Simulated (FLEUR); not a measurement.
**1 ML Fe on Ag(001), 3 substrate layers: cost and accuracy of the functional**

How far do the magnetic results of 1 ML Fe on Ag(001), 3 substrate layers hang on the functional?

Main program and level: FLEUR MaX-R8.1; several functionals; all-electron FLAPW film, Dirac cores, scalar-relativistic bands.

Report form: the programs' logs are mostly left out.

**1. Starting point**

The cell holds 4 atoms: 3 Ag and 1 Fe. Cell: a = 2.889 Å, b = 2.889 Å, c = 19.858 Å, α = 90.0°, β = 90.0°, γ = 90.0°. Pseudomorphic film on a typed substrate lattice, hard-sphere layer spacings, unrelaxed. Vacuum lies along c.

Coordinates:

```xyz
4
Lattice="2.8889 0.0000 0.0000 0.0000 2.8889 0.0000 0.0000 0.0000 19.8578" Properties=species:S:1:pos:R:3
Ag    0.0000    0.0000    7.0000
Ag    1.4444    1.4444    9.0427
Ag    0.0000    0.0000   11.0855
Fe    1.4444    1.4444   12.8578
```

**2. Set 1 (LDA (VWN)), start ferro +**

Each set takes another functional on the same cell and mesh.

inpgen writes inp.xml from crystal.txt; cutoffs, mixing, functional, smearing and local orbitals are then set in the file. The k list default-1 (kpts.xml, not shown) is a Γ-centred 10×10×1 mesh; where the ranks do not divide the number of points, some are split in two of half the weight.

Contents of inp.xml:

```
<?xml version="1.0" encoding="UTF-8" standalone="no"?>
<fleurInput fleurInputVersion="0.39">
   <comment>
      FeAg3
   </comment>
   <calculationSetup>
      <cutoffs Kmax="3.6" Gmax="10.8" GmaxXC="10.8" numbands="0"/>
      <scfLoop itmax="120" minDistance="0.00002" maxIterBroyd="15" imix="Anderson" alpha="0.03" precondParam="0.0" spinf="2.0" sdNocoIR="T"/>
      <coreElectrons ctail="T" frcor="F" kcrel="0" coretail_lmax="0"/>
      <xcFunctional name="vwn" relativisticCorrections="F"/>
      <magnetism jspins="2"/>
      <soc l_soc="F" theta="0.0" phi="0.0" spav="F"/>
      <expertModes spex="0" secvar="F"/>
      <geometryOptimization l_f="F" forcealpha="1.0" forcemix="BFGS" epsdisp="0.00001" epsforce="0.00001"/>
      <ldaU l_linMix="F" mixParam="0.05" spinf="1.0"/>
   </calculationSetup>
   <cell>
      <bzIntegration valenceElectrons="67.0" mode="hist" fermiSmearingEnergy="0.00110248">
         <kPointListSelection listName="default-1"/>
         <xi:include xmlns:xi="http://www.w3.org/2001/XInclude" href="kpts.xml"> </xi:include>
      </bzIntegration>
      <xi:include xmlns:xi="http://www.w3.org/2001/XInclude" href="sym.xml"> </xi:include>
      <filmLattice scale="1.0" dVac="16.73" dTilda="19.23">
         <bravaisMatrixFilm>
            <row-1>    5.4592014554650712     0.0000000000000000</row-1>
            <row-2>    0.0000000000000000     5.4592014554650712</row-2>
         </bravaisMatrixFilm>
         <vacuumEnergyParameters vacuum="1" spinUp="-.25" spinDown="-.25"/>
         <vacuumEnergyParameters vacuum="2" spinUp="-.25" spinDown="-.25"/>
      </filmLattice>
   </cell>
   <atomSpecies>
      <species name="Silver (Ag)" element="Ag" atomicNumber="47">
         <mtSphere radius="2.43" gridPoints="803" logIncrement="0.016"/>
         <atomicCutoffs lmax="10" lnonsphr="8"/>
         <electronConfig flipSpins="F">
            <coreConfig>(1s1/2) (2s1/2) (2p1/2) (2p3/2) (3s1/2) (3p1/2) (3p3/2) (4s1/2) (3d3/2) (3d5/2)</coreConfig>
            <valenceConfig>(4p1/2) (4p3/2) (5s1/2) (4d3/2) (4d5/2)</valenceConfig>
            <stateOccupation state="(5s1/2)" spinUp="0.500000" spinDown="0.500000"/>
         </electronConfig>
         <energyParameters s="5" p="5" d="4" f="4"/>
         <lo type="SCLO" l="1" n="4" eDeriv="0"/>
      </species>
      <species name="Iron (Fe) 2.801" element="Fe" atomicNumber="26">
         <mtSphere radius="2.43" gridPoints="803" logIncrement="0.015"/>
         <atomicCutoffs lmax="10" lnonsphr="8"/>
         <electronConfig flipSpins="F">
            <coreConfig>(1s1/2) (2s1/2) (2p1/2) (2p3/2)</coreConfig>
            <valenceConfig>(3s1/2) (3p1/2) (3p3/2) (4s1/2) (3d3/2) (3d5/2)</valenceConfig>
            <stateOccupation state="(3d3/2)" spinUp="1.4005" spinDown="0.9995"/>
            <stateOccupation state="(3d5/2)" spinUp="3.0" spinDown="0.6"/>
         </electronConfig>
         <energyParameters s="4" p="4" d="3" f="4"/>
         <lo type="SCLO" l="0" n="3" eDeriv="0"/>
         <lo type="SCLO" l="1" n="3" eDeriv="0"/>
      </species>
   </atomSpecies>
   <atomGroups>
      <atomGroup species="Silver (Ag)">
         <filmPos label="                   1">.0000000000 .0000000000 -5.5348414437</filmPos>
         <force calculate="T" relaxXYZ="TTT"/>
      </atomGroup>
      <atomGroup species="Silver (Ag)">
         <filmPos label="                   2">1.000/2.000 1.000/2.000 -1.6746297088</filmPos>
         <force calculate="T" relaxXYZ="TTT"/>
      </atomGroup>
      <atomGroup species="Silver (Ag)">
         <filmPos label="                   3">.0000000000 .0000000000 2.1856195520</filmPos>
         <force calculate="T" relaxXYZ="TTT"/>
      </atomGroup>
      <atomGroup species="Iron (Fe) 2.801">
         <filmPos label="                   4">1.000/2.000 1.000/2.000 5.5348414437</filmPos>
         <force calculate="T" relaxXYZ="TTT"/>
      </atomGroup>
   </atomGroups>
   <output dos="F" band="F" slice="F">
      <bandDOS minEnergy="-.5*Htr" maxEnergy="0.5*Htr" sigma="0.015" storeEVData="T"/>
      <plotting iplot="0" polar="F">
         <plot TwoD="T" vec1="  1.0  0.0  0.0" vec2="  0.0  1.0  0.0" vec3="  0.0  0.0  1.0" zero="  0.0  0.0 -0.5" file="plot"/>
      </plotting>
      <moessbauerParams electricFieldGradient="F" isomerShift="F" coreHyperfine="F" valenceHyperfine="F"/>
   </output>
</fleurInput>
```

Contents of crystal.txt:

```
FeAg3
&input film=T cartesian=F /
2.88888500000  0.00000000000  0.00000000000
0.00000000000  2.88888500000  0.00000000000
0.00000000000  0.00000000000  1.00000000000
1.8897261246
1.0 1.0 1.0

4
47 0.00000000000  0.00000000000  -5.53484144371
47 0.50000000000  0.50000000000  -1.67462970878
47 0.00000000000  0.00000000000  2.18561955202
26 0.50000000000  0.50000000000  5.53484144371 : 2.801

&kpt div1=10 div2=10 div3=1 gamma=T /
```

Run with:

```sh
$ OMP_NUM_THREADS=1 inpgen -f crystal.txt > inpgen.log  # inp.xml is then edited as shown
$ OMP_NUM_THREADS=1 mpirun -n 4 fleur_MPI > fleur.log
```

It took 2.2 min on 4 MPI ranks of Arm Neoverse V1, shared host; peak memory 0.41 GiB.

Spin moment in the muffin-tin sphere by atom:

```
atom  spin moment in the muffin-tin sphere (μB)
 Ag1                                      -0.01
 Ag2                                      -0.01
 Ag3                                       0.01
 Fe4                                       3.00
```

Numbers from this step:

```
free energy                                                       : -468249.7253 eV
program's band gap on this mesh (in a metal only a level spacing) : 0.001822 eV
magnetization                                                     : 2.962 μB
final state                                                       : ferromagnetic
```

After 41 cycles the largest moment stands at 3.00 μB.

**3. Set 2 (PBE), start ferro +**

Changes to inp.xml since step 2:

```diff
@@ -9,3 +9,3 @@
       <coreElectrons ctail="T" frcor="F" kcrel="0" coretail_lmax="0"/>
-      <xcFunctional name="vwn" relativisticCorrections="F"/>
+      <xcFunctional name="pbe" relativisticCorrections="F"/>
       <magnetism jspins="2"/>
```

crystal.txt is that of step 2.

Wall time 2.6 min (4 MPI ranks); peak memory 0.43 GiB.

Spin moment in the muffin-tin sphere by atom:

```
atom  spin moment in the muffin-tin sphere (μB)
 Ag1                                      -0.01
 Ag2                                      -0.01
 Ag3                                       0.00
 Fe4                                       3.05
```

Read from the output:

```yaml
free_energy: -468706.1664 eV
program_s_band_gap_on_this_mesh_in_a_metal_only_a_level_spacing: 0.01088 eV
magnetization: 2.960 μB
final_state: ferromagnetic
```

The largest moment moves by +0.05 μB from set 1, at 1.2 times its CPU time.

**4. Set 3 (PBEsol), start ferro +**

Changes to inp.xml since step 3:

```diff
@@ -9,3 +9,3 @@
       <coreElectrons ctail="T" frcor="F" kcrel="0" coretail_lmax="0"/>
-      <xcFunctional name="pbe" relativisticCorrections="F"/>
+      <xcFunctional name="PBEs" relativisticCorrections="F"/>
       <magnetism jspins="2"/>
```

crystal.txt is that of step 3.

It took 2.6 min on 4 MPI ranks; peak memory 0.43 GiB.

This step gave:

```yaml
free_energy: -468469.1191 eV
program_s_band_gap_on_this_mesh_in_a_metal_only_a_level_spacing: 6.21e-5 eV
magnetization: 2.962 μB
final_state: ferromagnetic
largest_moment: 3.053 μB
```

The largest moment is that of set 2, at 0.99 times its CPU time.

**5. Set 4 (revPBE), start ferro +**

Changes to inp.xml since step 4:

```diff
@@ -9,3 +9,3 @@
       <coreElectrons ctail="T" frcor="F" kcrel="0" coretail_lmax="0"/>
-      <xcFunctional name="PBEs" relativisticCorrections="F"/>
+      <xcFunctional name="rpbe" relativisticCorrections="F"/>
       <magnetism jspins="2"/>
```

crystal.txt is that of step 4.

Elapsed: 2.6 min, on 4 MPI ranks; peak memory 0.44 GiB; 10 min of CPU time.

Read from the output:

| Item | Value |
| --- | --- |
| free energy | -468726.8208 eV |
| program's band gap on this mesh (in a metal only a level spacing) | 0.001130 eV |
| magnetization | 2.958 μB |
| final state | ferromagnetic |
| largest moment | 3.068 μB |

The largest moment moves by +0.02 μB from set 3, at 1.0 times its CPU time.

**6. Set 5 (Wu-Cohen GGA), start ferro +**

Changes to inp.xml since step 5:

```diff
@@ -9,3 +9,3 @@
       <coreElectrons ctail="T" frcor="F" kcrel="0" coretail_lmax="0"/>
-      <xcFunctional name="rpbe" relativisticCorrections="F"/>
+      <xcFunctional name="wc" relativisticCorrections="F"/>
       <magnetism jspins="2"/>
```

crystal.txt is that of step 5.

It took 2.6 min on 4 MPI ranks; peak memory 0.44 GiB; 11 min of CPU time.

Numbers from this step:

```yaml
free_energy: -468639.5578 eV
program_s_band_gap_on_this_mesh_in_a_metal_only_a_level_spacing: 0.009008 eV
magnetization: 2.963 μB
final_state: ferromagnetic
largest_moment: 3.035 μB
```

The largest moment moves by -0.03 μB from set 4, at 1.0 times its CPU time.

**7. Set 6 (PW91), start ferro +**

Changes to inp.xml since step 6:

```diff
@@ -9,3 +9,3 @@
       <coreElectrons ctail="T" frcor="F" kcrel="0" coretail_lmax="0"/>
-      <xcFunctional name="wc" relativisticCorrections="F"/>
+      <xcFunctional name="pw91" relativisticCorrections="F"/>
       <magnetism jspins="2"/>
```

crystal.txt is that of step 6.

Elapsed: 2.6 min, on 4 MPI ranks; peak memory 0.43 GiB; 10 min of CPU time.

This step gave:

```yaml
free_energy: -468783.4091 eV
program_s_band_gap_on_this_mesh_in_a_metal_only_a_level_spacing: 0.01250 eV
magnetization: 2.96 μB
final_state: ferromagnetic
largest_moment: 3.034 μB
```

The largest moment is that of set 5, at 0.98 times its CPU time.

**8. Side by side**

List, by row:

```
set    functional  state from the first start  moment, first (μB)  CPU time (s), all starts
   1     LDA (VWN)               ferromagnetic               2.997                     530.7
   2           PBE               ferromagnetic               3.052                     633.6
   3        PBEsol               ferromagnetic               3.053                     626.5
   4        revPBE               ferromagnetic               3.068                     628.9
   5  Wu-Cohen GGA               ferromagnetic               3.035                     634.3
   6          PW91               ferromagnetic               3.034                     619.5
```

**9. Summary of results**

- range of the moment in the table, first start: 3.00 to 3.07 μB
- range of CPU time: 8.8 min to 11 min

In words: For the first start the functionals give moments from 3.00 to 3.07 μB, so the functional hardly matters here; all use the same cell, so differences in their own lattice constants don't enter. Only the parallel order fits this cell, so the list says nothing of other orders. A substrate of 3 unrelaxed layers is a model; thickness and relaxation can move these numbers.

[Logs and program files are shortened in this print: banners, set-up blocks, solver, clock and traceback lines can be left out without a mark of their own.]

[Logs are printed without paths, hosts, clocks, repeated set-up lines and the standing remarks that a program may print on its own settings, such as how far it seeks lower states.]

[Hosts, paths, dates, database ids (printed as entryN), source tags and the programs' standing remarks are cut or masked in the printed files.]

[Where a cell is said to come from a database of computed structures, the database is the Materials Project.]
